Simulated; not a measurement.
# How fast states decay through InBiS3, part 3 of 4

Wanted: the complex bands of InBiS3 across its gap.

PBE DFT, plane waves, PAW files (the session's first sound run).

So far, gap on path (eV): step 2 (band edges) 1.32; step 6 (band edges under strain, k-mesh 6×3×4, strain -0.04) 1.39.

### 8. Band edges under strain, k-mesh 6×3×4, strain -0.02

This step: PBE DFT, plane waves, PAW files.

The edges again under strain -0.02, with the ions at fixed fractions.

Input file input.yaml:

```yaml
crystal:
  lattice:
    - [3.8260472138, 0.0, 0.0]
    - [0.0, 9.7093171636, 0.0]
    - [0.0, -0.1575243507, 6.5916931799]
  atoms:
    - { symbol: In, position: [0.75, 0.9957738, 0.24460114] }
    - { symbol: In, position: [0.25, 0.0042262, 0.75539886] }
    - { symbol: Bi, position: [0.75, 0.34815013, 0.60210137] }
    - { symbol: Bi, position: [0.25, 0.65184987, 0.39789863] }
    - { symbol: S, position: [0.25, 0.50974274, 0.74918082] }
    - { symbol: S, position: [0.75, 0.49025726, 0.25081918] }
    - { symbol: S, position: [0.75, 0.85258874, 0.57403932] }
    - { symbol: S, position: [0.25, 0.14741126, 0.42596068] }
    - { symbol: S, position: [0.75, 0.14417113, 0.92025998] }
    - { symbol: S, position: [0.25, 0.85582887, 0.07974002] }
kpoints:
  mp_grid: { grid: [6, 3, 4] }
  band_path: { path: [VBM, CBM], npoints: 30 }
scf:
  occupations: { method: fixed }
hamiltonian:
  xc: pbe
output:
  eigenvalues: true
```

On the command line:

```console
$ dft run input.yaml --threads 2 --pin off --max-ram 4096MiB --backend cpu --events-out ev --progress --plain --runs-dir out
```

Numbers of over 12 decimals in the logs are rounded to 6 here.

The program printed:

```text
[...]
Crystal: 10 atoms, lattice volume = 244.870 Å³
Basis set: ecut = 420 eV, 4801 PW (Γ)
Bands: 56, of which v1, the nominal top of the filled ones, is band 46 counted from 1 (45 counted from 0)
Symmetry: 4 space group operations
[...]
k-points: 28 of 72
[...]
SCF iter   1: F=—  HF=-41405.442939 eV  |F-HF|=—  |Δ(HF+E_count)|=         —  Δρ=1.66e-3  dr2=1.64e-2  ethr=1.77e-3  ⟨swp⟩=5.0  Hψ=5613  notcnv=0  defer=205
[...]
SCF iter   7: F=-41405.438178 eV  HF=-41405.438178 eV  |F-HF|=9.32e-9  |Δ(HF+E_count)|=   3.63e-7  Δρ=2.81e-6  dr2=3.15e-8  ethr=1.09e-10  ⟨swp⟩=13.6  Hψ=6690  notcnv=0
SCF 1 converged in 7 iterations: F = -41405.438178 eV  dr2 = 3.15e-8
[...]
SCF converged after 7 iterations
Free energy (F): -41405.438178 eV
[...]
Internal energy: -41405.438178 eV  (E = F + TS)
E sigma→0 (E₀):  -41405.438178 eV
Fermi energy:    7.066038 eV
[...]
--- Band table (eV; the first three rows and the last of 28) ---
  k-point 0: bands = [... 42 lower, 6.2849, 6.3280, 6.4092, 6.4142, 8.5862, 9.2820, 9.5694, 10.2724, ... 6 higher]
  k-point 1: bands = [... 42 lower, 6.1806, 6.3573, 6.4731, 6.4936, 8.8044, 9.2543, 9.6975, 10.4116, ... 6 higher]
  k-point 2: bands = [... 42 lower, 6.1531, 6.5327, 6.6267, 6.6775, 8.9476, 9.3670, 9.5242, 10.1105, ... 6 higher]
  k-point 27: bands = [... 42 lower, 6.1461, 6.1461, 6.4042, 6.4042, 9.2160, 9.2160, 9.8088, 9.8088, ... 6 higher]
```

It took 3.5 min on 2 threads of Arm Neoverse N1, shared host; peak memory 0.79 GiB; 6.9 min of CPU time.

This step gave:

| Property | Result |
| --- | --- |
| free energy | -41405.4382 eV |
| Fermi energy | 7.066 eV |
| gap on the k-mesh | 1.375 eV |
| gap on path | 1.360 eV, by band count; negative where bands overlap |
| direct gap on path | 1.687 eV |
| edge places on path | 0, 0.7987 1/A along the path |

The electronic bands at the labelled points (eV, zero at the Fermi level (highest filled level under fixed occupations); v1 is the highest filled band, c1 the lowest empty one):

| point | v4 | v3 | v2 | v1 | c1 | c2 | c3 | c4 |
| --- | --- | --- | --- | --- | --- | --- | --- | --- |
| VBM | -1.35 | -1.12 | -0.58 | 0.01 | 2.31 | 2.38 | 2.87 | 3.57 |
| halfway | -0.83 | -0.76 | -0.47 | -0.34 | 1.95 | 2.26 | 2.76 | 3.13 |
| CBM | -0.75 | -0.73 | -0.61 | -0.32 | 1.37 | 1.76 | 1.91 | 3.14 |

The searched edges give 1.36 eV, against 1.37 eV on the mesh.

### 9. Complex bands under strain, strain -0.02

This step: PBE DFT, plane waves, PAW files; complex bands by layer matching along the plane's normal.

The complex bands of the strained cell.

Changes to input.yaml since step 8:

```diff
@@ -18,3 +18,2 @@
   mp_grid: { grid: [6, 3, 4] }
-  band_path: { path: [VBM, CBM], npoints: 30 }
 scf:
@@ -25 +24,6 @@
   eigenvalues: true
+  transmission:
+    leads: [[0, 0]]
+    kpoints: [[0.0, 0.0], [0.0, 0.3411]]
+    e_range: [-1.0, 2.36]
+    de: 0.07
```

The program printed:

```text
[...]
Crystal: 10 atoms, lattice volume = 244.870 Å³
Basis set: ecut = 420 eV, 4801 PW (Γ)
Bands: 56, of which v1, the nominal top of the filled ones, is band 46 counted from 1 (45 counted from 0)
Symmetry: 4 space group operations
[...]
k-points: 28 of 72
[...]
SCF iter   1: F=—  HF=-41405.442939 eV  |F-HF|=—  |Δ(HF+E_count)|=         —  Δρ=1.66e-3  dr2=1.64e-2  ethr=1.77e-3  ⟨swp⟩=5.0  Hψ=5613  notcnv=0  defer=205
[...]
SCF iter   7: F=-41405.438178 eV  HF=-41405.438178 eV  |F-HF|=9.32e-9  |Δ(HF+E_count)|=   3.63e-7  Δρ=2.81e-6  dr2=3.15e-8  ethr=1.09e-10  ⟨swp⟩=13.6  Hψ=6690  notcnv=0
SCF 1 converged in 7 iterations: F = -41405.438178 eV  dr2 = 3.15e-8
[...]
transmission: 11 of 22 steps passed
transmission: 22 of 22 steps passed
SCF converged after 7 iterations
Free energy (F): -41405.438178 eV
[...]
Internal energy: -41405.438178 eV  (E = F + TS)
E sigma→0 (E₀):  -41405.438178 eV
Fermi energy:    7.066038 eV
[...]
--- Band table (eV; the first three rows and the last of 28) ---
  k-point 0: bands = [... 42 lower, 6.2849, 6.3280, 6.4092, 6.4142, 8.5862, 9.2820, 9.5694, 10.2724, ... 6 higher]
  k-point 1: bands = [... 42 lower, 6.1806, 6.3573, 6.4731, 6.4936, 8.8044, 9.2543, 9.6975, 10.4116, ... 6 higher]
  k-point 2: bands = [... 42 lower, 6.1531, 6.5327, 6.6267, 6.6775, 8.9476, 9.3670, 9.5242, 10.1105, ... 6 higher]
  k-point 27: bands = [... 42 lower, 6.1461, 6.1461, 6.4042, 6.4042, 9.2160, 9.2160, 9.8088, 9.8088, ... 6 higher]
--- Transmission ---
  basis      : 333 plane waves across, 11 finite elements along
  points     : 2, as listed
[...]
crystal 0  : S6In2Bi2, at the sites [0, 0], period 6.5917 Å: whole cells are its period
[...]
channels       : 0.000000e0 a spin
[...]
slowest decay  : 0.2047 /Å at (0.0000, 0.3411)
```

Wall time 3.9 min (2 threads); peak memory 1.3 GiB; 6.7 min of CPU time.

Numbers from this step:

| Property | Result |
| --- | --- |
| level to which the leads are filled | 0.6874 eV from the Fermi level |
| decay constant at the filling level, zone centre | 0.2285 Å⁻¹ |
| decay constant at the filling level, slowest listed point | 0.2047 Å⁻¹ |

K parallel (0, 0); values up to 1.5 1/Å, a degenerate pair printed once or twice; energies at which all values exceed this have no row. The Im kz of the slowest decaying states by energy, zero at the highest filled level on the SCF mesh:

| energy (eV) | decay 1 (Å⁻¹) | decay 2 (Å⁻¹) | decay 3 (Å⁻¹) | decay 4 (Å⁻¹) |
| --- | --- | --- | --- | --- |
| -1.0000 | 0.0857 | 0.118 | 0.145 | 0.370 |
| -0.7200 | 0.0845 | 0.381 | 0.412 | 0.479 |
| -0.5100 | 0.116 | 0.231 | 0.382 | 0.485 |
| -0.2300 | 0.125 | 0.171 | 0.209 | 0.360 |
| -0.0200 | 0.178 | 0.195 | 0.272 | 0.364 |
| 0.2600 | 0.215 | 0.219 | 0.323 | 0.373 |
| 0.4700 | 0.224 | 0.237 | 0.349 | 0.380 |
| 0.7500 | 0.229 | 0.250 | 0.377 | 0.388 |
| 1.0300 | 0.225 | 0.250 | 0.399 | 0.400 |
| 1.2400 | 0.210 | 0.240 | 0.391 | 0.415 |
| 1.5200 | 0.00232 | 0.195 | 0.205 | 0.316 |
| 1.7300 | 0.148 | 0.175 | 0.286 | 0.394 |
| 2.0100 | 0.0397 | 0.126 | 0.264 | 0.405 |
| 2.2200 | 0.249 | 0.412 | 0.428 | 0.488 |

K parallel (0, 0.3411); values up to 1.5 1/Å, a degenerate pair printed once or twice; energies at which all values exceed this have no row. The Im kz of the slowest decaying states by energy, zero at the highest filled level on the SCF mesh:

| energy (eV) | decay 1 (Å⁻¹) | decay 2 (Å⁻¹) | decay 3 (Å⁻¹) | decay 4 (Å⁻¹) |
| --- | --- | --- | --- | --- |
| -1.0000 | 0.0578 | 0.0955 | 0.257 | 0.285 |
| -0.7200 | 0.0343 | 0.0415 | 0.106 | 0.241 |
| -0.5100 | 0.0928 | 0.101 | 0.141 | 0.232 |
| -0.2300 | 0.163 | 0.180 | 0.307 | 0.421 |
| -0.0200 | 0.153 | 0.186 | 0.199 | 0.248 |
| 0.2600 | 0.202 | 0.214 | 0.230 | 0.289 |
| 0.4700 | 0.207 | 0.217 | 0.259 | 0.294 |
| 0.7500 | 0.202 | 0.212 | 0.280 | 0.294 |
| 1.0300 | 0.174 | 0.196 | 0.278 | 0.290 |
| 1.2400 | 0.116 | 0.181 | 0.254 | 0.286 |
| 1.5200 | 0.142 | 0.170 | 0.279 | 0.396 |
| 1.7300 | 0.0627 | 0.271 | 0.353 | 0.478 |
| 2.0100 | 0.178 | 0.259 | 0.324 | 0.467 |
| 2.2200 | 0.236 | 0.245 | 0.338 | 0.457 |

K parallel (0, 0.3411). Table of Re kz of states that move upwards by energy, zero at the highest filled level on the SCF mesh:

| energy (eV) | channel 1 (Å⁻¹) | channel 2 (Å⁻¹) | channel 3 (Å⁻¹) |
| --- | --- | --- | --- |
| -1.00 | -0.322 | -0.153 | -0.0373 |
| -0.86 | -0.229 | -0.00716 | 0.359 |
| -0.79 | -0.172 | -0.0457 | - |
| -0.65 | -0.0680 | 0.115 | 0.140 |
| -0.51 | 0.293 | - | - |
| -0.44 | 0.360 | - | - |
| -0.30 | -0.470 | 0.0463 | - |
| -0.16 | - | - | - |
| -0.09 | - | - | - |
| -0.02 | - | - | - |
| 0.05 | - | - | - |
| 0.19 | - | - | - |
| 0.26 | - | - | - |
| 0.40 | - | - | - |
| 0.54 | - | - | - |
| 0.61 | - | - | - |
| 0.75 | - | - | - |
| 0.82 | - | - | - |
| 0.96 | - | - | - |
| 1.10 | - | - | - |
| 1.17 | - | - | - |
| 1.31 | - | - | - |
| 1.45 | 0.125 | - | - |
| 1.52 | 0.170 | - | - |
| 1.66 | 0.245 | - | - |
| 1.80 | 0.110 | 0.311 | - |
| 1.87 | -0.00793 | 0.238 | 0.343 |
| 2.01 | 0.0688 | 0.400 | - |
| 2.15 | 0.114 | 0.456 | - |
| 2.22 | -0.469 | 0.133 | - |
| 2.36 | 0.167 | - | - |

At the listed wavevectors the last open channel is at -0.23 eV and the next at +1.38 eV on the grid. At +0.68 eV, the grid energy nearest the filling level (the middle of the gap on the SCF mesh), the slowest state at the listed wavevectors decays with κ = 0.205 Å⁻¹, its amplitude falling by e over 4.9 Å; the first such run, plane (100), gave 0.201 Å⁻¹.

### 10. Band edges under strain, k-mesh 6×3×4, strain 0.02

This step: PBE DFT, plane waves, PAW files.

The edges again under strain +0.02, with the ions at fixed fractions.

Changes to input.yaml since step 9:

```diff
@@ -2,5 +2,5 @@
   lattice:
-    - [3.8260472138, 0.0, 0.0]
-    - [0.0, 9.7093171636, 0.0]
-    - [0.0, -0.1575243507, 6.5916931799]
+    - [3.9822124062, 0.0, 0.0]
+    - [0.0, 10.1056158234, 0.0]
+    - [0.0, -0.1639539161, 6.5916931799]
   atoms:
@@ -18,2 +18,3 @@
   mp_grid: { grid: [6, 3, 4] }
+  band_path: { path: [VBM, CBM], npoints: 30 }
 scf:
@@ -24,6 +25 @@
   eigenvalues: true
-  transmission:
-    leads: [[0, 0]]
-    kpoints: [[0.0, 0.0], [0.0, 0.3411]]
-    e_range: [-1.0, 2.36]
-    de: 0.07
```

The program printed:

```text
[...]
Crystal: 10 atoms, lattice volume = 265.268 Å³
Basis set: ecut = 420 eV, 5183 PW (Γ)
Bands: 56, of which v1, the nominal top of the filled ones, is band 46 counted from 1 (45 counted from 0)
Symmetry: 4 space group operations
[...]
k-points: 28 of 72
[...]
--- Band table (eV; the first three rows and the last of 28) ---
  k-point 0: bands = [... 42 lower, 5.2898, 5.3655, 5.5516, 5.5692, 7.3657, 7.9864, 8.2812, 8.9388, ... 6 higher]
  k-point 1: bands = [... 42 lower, 5.1766, 5.3209, 5.4713, 5.4979, 7.5846, 7.9880, 8.4041, 9.0317, ... 6 higher]
  k-point 2: bands = [... 42 lower, 5.1542, 5.5138, 5.5297, 5.5618, 7.6450, 8.2642, 8.3281, 8.8293, ... 6 higher]
  k-point 27: bands = [... 42 lower, 5.1740, 5.1740, 5.4566, 5.4566, 8.0425, 8.0425, 8.6118, 8.6118, ... 6 higher]
[key lines of the parts left out:]
SCF converged after 7 iterations
Free energy (F): -41405.655489 eV
Fermi energy:    5.915004 eV
```

The job ended after 3.3 min (2 threads; peak memory 0.84 GiB; 6.5 min of CPU time).

The searched edges give 1.28 eV, under the 1.31 eV of the mesh, which misses an edge.

For the gap on path, step 6 gave 1.39 eV; this run, with strain 0.02, gives 1.28 eV. That is -17.6 meV per 1 % of strain between these two points.

### 11. Complex bands under strain, strain 0.02

This step: PBE DFT, plane waves, PAW files; complex bands by layer matching along the plane's normal.

The complex bands of the strained cell.

Changes to input.yaml since step 10:

```diff
@@ -18,3 +18,2 @@
   mp_grid: { grid: [6, 3, 4] }
-  band_path: { path: [VBM, CBM], npoints: 30 }
 scf:
@@ -25 +24,6 @@
   eigenvalues: true
+  transmission:
+    leads: [[0, 0]]
+    kpoints: [[0.0, 0.0], [0.0, 0.3646]]
+    e_range: [-1.0, 2.28]
+    de: 0.07
```

The program printed:

```text
[...]
Crystal: 10 atoms, lattice volume = 265.268 Å³
Basis set: ecut = 420 eV, 5183 PW (Γ)
Bands: 56, of which v1, the nominal top of the filled ones, is band 46 counted from 1 (45 counted from 0)
Symmetry: 4 space group operations
[...]
k-points: 28 of 72
[...]
k-point 27: bands = [... 42 lower, 5.1740, 5.1740, 5.4566, 5.4566, 8.0425, 8.0425, 8.6118, 8.6118, ... 6 higher]
--- Transmission ---
  basis      : 357 plane waves across, 11 finite elements along
  points     : 2, as listed
[...]
crystal 0  : S6In2Bi2, at the sites [0, 0], period 6.5917 Å: whole cells are its period
[...]
channels       : 0.000000e0 a spin
[...]
slowest decay  : 0.1928 /Å at (0.0000, 0.3646)
[key lines of the parts left out:]
SCF converged after 7 iterations
Free energy (F): -41405.655489 eV
Fermi energy:    5.915004 eV
```

Run time: 4.5 min. Hardware: 2 threads; peak memory 1.4 GiB; 7.7 min of CPU time.

At the listed wavevectors the last open channel is at -0.16 eV and the next at +1.31 eV on the grid. At +0.68 eV, the grid energy nearest the filling level (the middle of the gap on the SCF mesh), the slowest state at the listed wavevectors decays with κ = 0.193 Å⁻¹, its amplitude falling by e over 5.2 Å; the first such run, plane (100), gave 0.201 Å⁻¹.

### 12. Band edges under strain, k-mesh 6×3×4, strain 0.04

This step: PBE DFT, plane waves, PAW files.

The edges again under strain +0.04, with the ions at fixed fractions.

Changes to input.yaml since step 11:

```diff
@@ -2,5 +2,5 @@
   lattice:
-    - [3.9822124062, 0.0, 0.0]
-    - [0.0, 10.1056158234, 0.0]
-    - [0.0, -0.1639539161, 6.5916931799]
+    - [4.0602950024, 0.0, 0.0]
+    - [0.0, 10.3037651532, 0.0]
+    - [0.0, -0.1671686987, 6.5916931799]
   atoms:
@@ -18,2 +18,3 @@
   mp_grid: { grid: [6, 3, 4] }
+  band_path: { path: [VBM, CBM], npoints: 30 }
 scf:
@@ -24,6 +25 @@
   eigenvalues: true
-  transmission:
-    leads: [[0, 0]]
-    kpoints: [[0.0, 0.0], [0.0, 0.3646]]
-    e_range: [-1.0, 2.28]
-    de: 0.07
```

The program printed:

```text
[...]
Crystal: 10 atoms, lattice volume = 275.772 Å³
Basis set: ecut = 420 eV, 5377 PW (Γ)
Bands: 56, of which v1, the nominal top of the filled ones, is band 46 counted from 1 (45 counted from 0)
Symmetry: 4 space group operations
[...]
k-points: 28 of 72
[...]
--- Band table (eV; the first three rows and the last of 28) ---
  k-point 0: bands = [... 42 lower, 4.9219, 4.9374, 5.1555, 5.1808, 6.8072, 7.3826, 7.6850, 8.3279, ... 6 higher]
  k-point 1: bands = [... 42 lower, 4.7277, 4.8692, 5.0294, 5.0553, 7.0226, 7.4129, 7.8075, 8.3733, ... 6 higher]
  k-point 2: bands = [... 42 lower, 4.7079, 5.0232, 5.0596, 5.0734, 7.0570, 7.6865, 7.8531, 8.2380, ... 6 higher]
  k-point 27: bands = [... 42 lower, 4.7351, 4.7351, 5.0309, 5.0309, 7.4918, 7.4918, 8.0469, 8.0469, ... 6 higher]
[key lines of the parts left out:]
SCF converged after 7 iterations
Free energy (F): -41405.481719 eV
Fermi energy:    5.396543 eV
```

It took 3.7 min on 2 threads; peak memory 0.86 GiB.

The searched edges give 1.23 eV, under the 1.27 eV of the mesh, which misses an edge.

For the gap on path, step 6 gave 1.39 eV; this run, with strain 0.04, gives 1.23 eV. That is -19.3 meV per 1 % of strain between these two points.

### 13. Comparing the runs

Times are for 2 threads of Arm Neoverse N1, shared host. The series side by side:

| no. | strain | gap on the k-mesh (eV) | time | memory (GiB) |
| --- | --- | --- | --- | --- |
| 1 | -0.04 | 1.400 | 4.2 min | 0.77 |
| 2 | -0.02 | 1.375 | 3.5 min | 0.79 |
| 3 | 0.02 | 1.305 | 3.3 min | 0.84 |
| 4 | 0.04 | 1.266 | 3.7 min | 0.86 |

### 14. Complex bands under strain, strain 0.04

This step: PBE DFT, plane waves, PAW files; complex bands by layer matching along the plane's normal.

The complex bands of the strained cell.

Changes to input.yaml since step 12:

```diff
@@ -18,3 +18,2 @@
   mp_grid: { grid: [6, 3, 4] }
-  band_path: { path: [VBM, CBM], npoints: 30 }
 scf:
@@ -25 +24,6 @@
   eigenvalues: true
+  transmission:
+    leads: [[0, 0]]
+    kpoints: [[0.0, 0.0], [0.0, 0.3802]]
+    e_range: [-1.0, 2.23]
+    de: 0.06
```

The program printed:

```text
[...]
Crystal: 10 atoms, lattice volume = 275.772 Å³
Basis set: ecut = 420 eV, 5377 PW (Γ)
Bands: 56, of which v1, the nominal top of the filled ones, is band 46 counted from 1 (45 counted from 0)
Symmetry: 4 space group operations
[...]
k-points: 28 of 72
[...]
k-point 27: bands = [... 42 lower, 4.7351, 4.7351, 5.0309, 5.0309, 7.4918, 7.4918, 8.0469, 8.0469, ... 6 higher]
--- Transmission ---
  basis      : 367 plane waves across, 11 finite elements along
  points     : 2, as listed
[...]
crystal 0  : S6In2Bi2, at the sites [0, 0], period 6.5917 Å: whole cells are its period
[...]
channels       : 0.000000e0 a spin
[...]
slowest decay  : 0.1819 /Å at (0.0000, 0.3802)
[key lines of the parts left out:]
SCF converged after 7 iterations
Free energy (F): -41405.481719 eV
Fermi energy:    5.396543 eV
```

Wall time 5.4 min (2 threads); peak memory 1.5 GiB; 9.1 min of CPU time.

K parallel (0, 0); values up to 1.5 1/Å, a degenerate pair printed once or twice; energies at which all values exceed this have no row. Table of Im kz of the slowest decaying states by energy, zero at the highest filled level on the SCF mesh:

| energy (eV) | decay 1 (Å⁻¹) | decay 2 (Å⁻¹) | decay 3 (Å⁻¹) | decay 4 (Å⁻¹) |
| --- | --- | --- | --- | --- |
| -1.000 | 0.0315 | 0.243 | 0.379 | 0.447 |
| -0.820 | 0.168 | 0.316 | 0.331 | 0.565 |
| -0.580 | 0.0477 | 0.0975 | 0.290 | 0.310 |
| -0.400 | 0.0648 | 0.0658 | 0.252 | 0.409 |
| -0.220 | 0.0613 | 0.112 | 0.149 | 0.259 |
| 0.020 | 0.146 | 0.195 | 0.217 | 0.276 |
| 0.200 | 0.175 | 0.220 | 0.261 | 0.326 |
| 0.380 | 0.194 | 0.237 | 0.293 | 0.364 |
| 0.620 | 0.210 | 0.250 | 0.324 | 0.403 |
| 0.800 | 0.215 | 0.253 | 0.345 | 0.426 |
| 0.980 | 0.214 | 0.247 | 0.370 | 0.443 |
| 1.220 | 0.191 | 0.226 | 0.341 | 0.459 |
| 1.400 | 0.0497 | 0.179 | 0.192 | 0.299 |
| 1.580 | 0.122 | 0.161 | 0.285 | 0.389 |
| 1.820 | 0.0695 | 0.114 | 0.274 | 0.424 |
| 2.000 | 0.265 | 0.447 | 0.482 | 0.494 |

At the listed wavevectors the last open channel is at -0.16 eV and the next at +1.28 eV on the grid. At +0.62 eV, the grid energy nearest the filling level (the middle of the gap on the SCF mesh), the slowest state at the listed wavevectors decays with κ = 0.182 Å⁻¹, its amplitude falling by e over 5.5 Å; the first such run, plane (100), gave 0.201 Å⁻¹.

### 15. Comparing the runs

Times are for 2 threads of Arm Neoverse N1, shared host. The series side by side:

| no. | strain | decay constant at the filling level, slowest listed point (Å⁻¹) | gap on the k-mesh (eV) | time | memory (GiB) |
| --- | --- | --- | --- | --- | --- |
| 1 | -0.04 | 0.2071 | 1.400 | 6.1 min | 1.2 |
| 2 | -0.02 | 0.2047 | 1.375 | 3.9 min | 1.3 |
| 3 | 0.02 | 0.1928 | 1.305 | 4.5 min | 1.4 |
| 4 | 0.04 | 0.1819 | 1.266 | 5.4 min | 1.5 |

(Part 3 of 4 ends here.)

[Logs are printed without paths, hosts, clocks, repeated set-up lines and the standing remarks that a program may print on its own settings, such as how far it seeks lower states.]

[Hosts, paths, dates, database ids (printed as entryN), source tags and the programs' standing remarks are cut or masked in the printed files.]
